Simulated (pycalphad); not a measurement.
# Phase fractions of Mg-92.1Cu (at.%)

Computed with pycalphad from the COST 507 light-alloy database (1999), at 1 atm. The data set is of 1999 and partly superseded. Amounts are mole fractions of atoms. Diffusion is slow at the low end, where real alloys seldom reach equilibrium.

```json
[
 {"T (K)": "1250", "LIQUID": "1.000", "FCC_A1": "-", "LAVES_C15": "-"},
 {"T (K)": "1200", "LIQUID": "0.695", "FCC_A1": "0.305", "LAVES_C15": "-"},
 {"T (K)": "1150", "LIQUID": "0.494", "FCC_A1": "0.506", "LAVES_C15": "-"},
 {"T (K)": "1100", "LIQUID": "0.342", "FCC_A1": "0.658", "LAVES_C15": "-"},
 {"T (K)": "1050", "LIQUID": "0.207", "FCC_A1": "0.793", "LAVES_C15": "-"},
 {"T (K)": "1000", "LIQUID": "0.071", "FCC_A1": "0.929", "LAVES_C15": "-"},
 {"T (K)": "950", "LIQUID": "-", "FCC_A1": "0.941", "LAVES_C15": "0.059"},
 {"T (K)": "900", "LIQUID": "-", "FCC_A1": "…", "LAVES_C15": "…"},
 {"T (K)": "850", "LIQUID": "-", "FCC_A1": "…", "LAVES_C15": "…"},
 {"T (K)": "800", "LIQUID": "-", "FCC_A1": "0.884", "LAVES_C15": "0.116"},
 {"T (K)": "750", "LIQUID": "-", "FCC_A1": "0.866", "LAVES_C15": "0.134"},
 {"T (K)": "700", "LIQUID": "-", "FCC_A1": "0.850", "LAVES_C15": "0.150"},
 {"T (K)": "650", "LIQUID": "-", "FCC_A1": "0.834", "LAVES_C15": "0.166"},
 {"T (K)": "600", "LIQUID": "-", "FCC_A1": "0.820", "LAVES_C15": "0.180"},
 {"T (K)": "550", "LIQUID": "-", "FCC_A1": "0.807", "LAVES_C15": "0.193"},
 {"T (K)": "500", "LIQUID": "-", "FCC_A1": "0.796", "LAVES_C15": "0.204"},
 {"T (K)": "450", "LIQUID": "-", "FCC_A1": "0.786", "LAVES_C15": "0.214"},
 {"T (K)": "400", "LIQUID": "-", "FCC_A1": "0.778", "LAVES_C15": "0.222"},
 {"T (K)": "350", "LIQUID": "-", "FCC_A1": "0.771", "LAVES_C15": "0.229"}
]
```

Fill in the missing entries.


- 900, FCC_A1: 0.922
- 900, LAVES_C15: 0.078
- 850, FCC_A1: 0.902
- 850, LAVES_C15: 0.098

Database names, with the compositions (at.%) that they take in these runs: LAVES_C15: Cu 67-69 Mg 31-33. FCC_A1 is fcc.
